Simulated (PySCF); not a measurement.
H4O4Zr (SMILES [OH][Zr]([OH])([OH])[OH]), singlet, geometry from GFN2-xTB (such geometries of metal compounds can be far from the true shape) (all electrons, no relativity); BLYP/3-21G (PySCF).

Input for PySCF:
```python
from pyscf import gto, scf, dft

mol = gto.Mole()
mol.atom = '''
    Zr   -0.00000000   -0.00000000    0.00000000
    O     1.49781484   -0.63284109   -0.96548541
    H     2.39183933   -0.49139862   -0.62499153
    O     0.63401573    0.49374622    1.71182298
    H     0.34326128    1.32148020    2.11868926
    O    -0.84944259    1.52865003   -0.71956625
    H    -1.70113362    1.44569663   -1.17008037
    O    -1.28238799   -1.38955517   -0.02677132
    H    -1.03396699   -2.27577821   -0.32361737
'''
mol.basis = '3-21g'
mol.verbose = 3
mol.build()

mf = dft.RKS(mol)
mf.xc = 'blyp'
mf.kernel()
mf.analyze()
```

The log (banner, timings and long lists left out):

```
converged SCF energy = -3826.03251246821
**** MO energy ****
MO #1   energy= -636.417774741631  occ= 2
MO #2   energy= -87.1949462552172  occ= 2
MO #3   energy= -79.6593482393852  occ= 2
MO #4   energy= -79.6593482233443  occ= 2
MO #5   energy= -79.6589077707728  occ= 2
MO #6   energy= -18.6626424798959  occ= 2
MO #7   energy= -18.6626342476398  occ= 2
MO #8   energy= -18.6626291058566  occ= 2
MO #9   energy= -18.6625643609464  occ= 2
MO #10  energy= -14.3203749759585  occ= 2
MO #11  energy= -11.3987629902646  occ= 2
MO #12  energy= -11.3987628106836  occ= 2
MO #13  energy= -11.3974059957056  occ= 2
MO #14  energy= -6.6010844269417   occ= 2
MO #15  energy= -6.60065702333545  occ= 2
MO #16  energy= -6.59987252999583  occ= 2
MO #17  energy= -6.59987153457339  occ= 2
MO #18  energy= -6.59954577937009  occ= 2
MO #19  energy= -1.85783544164292  occ= 2
MO #20  energy= -1.10934942286036  occ= 2
MO #21  energy= -1.10934897696576  occ= 2
MO #22  energy= -1.09976982161595  occ= 2
MO #23  energy= -0.85818821938492  occ= 2
MO #24  energy= -0.840760814152518 occ= 2
MO #25  energy= -0.83282898942725  occ= 2
MO #26  energy= -0.832827689665333 occ= 2
MO #27  energy= -0.406760267231824 occ= 2
MO #28  energy= -0.397183070413973 occ= 2
MO #29  energy= -0.397181792087588 occ= 2
MO #30  energy= -0.390084548035132 occ= 2
MO #31  energy= -0.284963428414566 occ= 2
MO #32  energy= -0.271749999463871 occ= 2
MO #33  energy= -0.254334441850232 occ= 2
MO #34  energy= -0.254332735738567 occ= 2
MO #35  energy= -0.241527491662116 occ= 2
MO #36  energy= -0.23255052792843  occ= 2
MO #37  energy= -0.218992812064968 occ= 2
MO #38  energy= -0.218989953846048 occ= 2
MO #39  energy= -0.0323929379149437 occ= 0
MO #40  energy= -0.00396303728685421 occ= 0
MO #41  energy= -0.00073018588034982 occ= 0
MO #42  energy= -0.000728110340605681 occ= 0
MO #43  energy= 0.0193699800037432 occ= 0
MO #44  energy= 0.0255829687436937 occ= 0
MO #45  energy= 0.0502562613282168 occ= 0
MO #46  energy= 0.0502564317379675 occ= 0
 ** Mulliken atomic charges  **
charge of    0Zr =      0.92671
charge of    1O =     -0.52232
charge of    2H =      0.29063
charge of    3O =     -0.52230
charge of    4H =      0.29063
charge of    5O =     -0.52231
charge of    6H =      0.29063
charge of    7O =     -0.52230
charge of    8H =      0.29063
Dipole moment(X, Y, Z, Debye): -0.00006, -0.00004,  0.00009
```
